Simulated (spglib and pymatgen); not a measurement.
```cif
data_Ce4Pt4Si4
_chemical_formula_sum 'Ce4 Si4 Pt4'
_space_group_name_H-M_alt 'I41md'
_space_group_IT_number 109
_space_group_name_Hall 'I 4bw -2'
_cell_length_a 4.17498
_cell_length_b 4.17498
_cell_length_c 14.58711
_cell_angle_alpha 90.000
_cell_angle_beta 90.000
_cell_angle_gamma 90.000
loop_
_atom_site_label
_atom_site_type_symbol
_atom_site_symmetry_multiplicity
_atom_site_Wyckoff_symbol
_atom_site_fract_x
_atom_site_fract_y
_atom_site_fract_z
_atom_site_occupancy
Ce1 Ce 4 a 0.00000 0.00000 0.25085 1
Si1 Si 4 a 0.00000 0.00000 0.83109 1
Pt1 Pt 4 a 0.00000 0.00000 0.66415 1
```

**Question.** Decompose the zone-centre vibrations into irreducible representations and say which are IR or Raman active.

**Answer.** Point group 4mm, 6 atoms in the primitive cell, 18 modes. Γ = 3A1 + 3B1 + 6E. Acoustic: A1 + E. IR active: 2A1 + 5E. Raman active: 2A1 + 3B1 + 5E. Silent: none. (Labels as in phonopy's character tables, standard setting.)

Coordinates from mp-1072580 of the Materials Project (computed, not measured). Worked out with spglib and pymatgen to 0.01 Å.
